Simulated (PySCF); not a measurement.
Gas-phase reaction: 2 TaF5 + 2 FO = 2 TaOF3 + 3 F2

Computed with PySCF and rigid-rotor harmonic-oscillator thermochemistry at 1 bar. † marks an energy on the PBE0/def2-TZVP geometry and frequencies. MP2 and CCSD(T) freeze the core. Open shells (unrestricted): FO (multiplicity 2); the rest are closed-shell singlets. Spin-orbit splitting is ignored; it lowers the true energy and changes the entropy of FO. B3LYP is the form with VWN-RPA correlation. Ta: scalar-relativistic def2 core potential, no spin-orbit coupling. TaOF3: computed as isolated molecules; such fragments, hydroxides, amides, oligomers or adducts are transient or little studied in the gas. MP2 isn't extrapolated to the basis-set limit. CCSD(T) isn't extrapolated to the basis-set limit. Warning, large T1 diagnostic: TaOF3 (CCSD(T)/def2-SVP†).

```tsv
level	ΔH°(298 K), kJ
B3LYP/def2-TZVP†	___
BLYP/def2-TZVP†	___
CCSD(T)/def2-SVP†	___
MP2/def2-TZVPP†	640
PBE/def2-TZVP†	684
PBE0/def2-QZVP†	___
LDA/def2-TZVP†	721
ωB97M-V/def2-TZVP†	747
```

Problem. Some entries are withheld; supply them.

Solution. 
- B3LYP/def2-TZVP†, ΔH°(298 K), kJ: 733
- BLYP/def2-TZVP†, ΔH°(298 K), kJ: 684
- CCSD(T)/def2-SVP†, ΔH°(298 K), kJ: 719
- PBE0/def2-QZVP†, ΔH°(298 K), kJ: 756
